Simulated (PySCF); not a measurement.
Gas-phase reaction: 2 Si₂N + 6 H₂ → N₂ + 2 Si₂H₆

Method: PySCF energies plus ideal-gas RRHO corrections (1 bar). † marks an energy on the PBE0/def2-TZVP geometry and frequencies; other levels use their own. 6-31G* has spherical d functions here. Open shells (unrestricted): Si₂N (multiplicity 2, electronic degeneracy 4); the rest are closed-shell singlets. Spin-orbit splitting is ignored; it lowers the true energy and changes the entropy of Si₂N. B3LYP is the form with VWN-RPA correlation. The harmonic model lacks anharmonicity and excited electronic states, which grow with temperature; levels with a mode under 35 cm⁻¹ are left out. Internal rotation in Si₂H₆ is treated as a harmonic vibration of one conformer, which makes the entropy rough.

```csv
level,"ΔE electronic, kJ","ΔH°(298 K), kJ","ΔS°(298 K), J/K","ΔG°(800 K), kJ"
B3LYP/6-31G*,-646,-594,-556,-133
B3LYP/def2-TZVP†,-640,-589,-562,-124
M06-2X/def2-TZVP†,-641,-589,-562,-125
PBE/def2-SVP,-715,-667,-560,-205
PBE/def2-TZVP†,-656,-605,-562,-140
PBE0/def2-QZVP†,-729,-678,-562,-213
PBE0/def2-TZVP,-736,-685,-562,-220
LDA/def2-TZVP†,-750,-699,-562,-234
ωB97M-V/def2-TZVP†,-696,-645,-562,-180
ωB97X-V/def2-TZVP†,-805,-754,-562,-289
```
ΔH° is lowest at ωB97X-V/def2-TZVP† and highest at B3LYP/def2-TZVP†. No reference value is set beside these.
